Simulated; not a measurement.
Species: Si29H34O (one Si=O double bond), charge 0, multiplicity 1, gas phase. Level: PBE-D3(BJ)/def2-SVP.  1 Ha = 27.2114 eV.

| state (all at the geometry of the parent) | total energy (Ha) |
|---|---|
| parent, N electrons | -8484.45617 |
| N − 1 electrons | -8484.19021 |
| N + 1 electrons | -8484.51135 |

The Kohn–Sham HOMO–LUMO gap of the parent is 2.50 eV, and the atom farthest from the centroid lies 6.1 Å from it.

Question: Work out the vertical ionisation energy, the vertical electron affinity and the fundamental gap. Read what the fundamental gap exceeds the Kohn–Sham gap by as a charging energy e²/C, and give C and the radius of a conducting sphere of that capacitance.

Answer: IE = E(N − 1) − E(N) = 0.26596 Ha = 7.24 eV. EA = E(N) − E(N + 1) = 0.05518 Ha = 1.50 eV. Both are measured against an electron at rest far away. Fundamental gap IE − EA = 5.74 eV. The basis has no diffuse functions, which puts the anion too high, so the affinity is too small and the gap too large. Charging energy U = 5.74 − 2.50 = 3.24 eV. C = e²/U = 0.1602 aF·eV / 3.24 eV = 0.049 aF. A sphere has C = 4πε₀R, so R = 14.40 eV·Å / U = 4.4 Å, against 6.1 Å to the farthest nucleus. The reading is a model: it holds as far as a semilocal functional adds the electron as a classical charge, and a dielectric around the species lowers U.
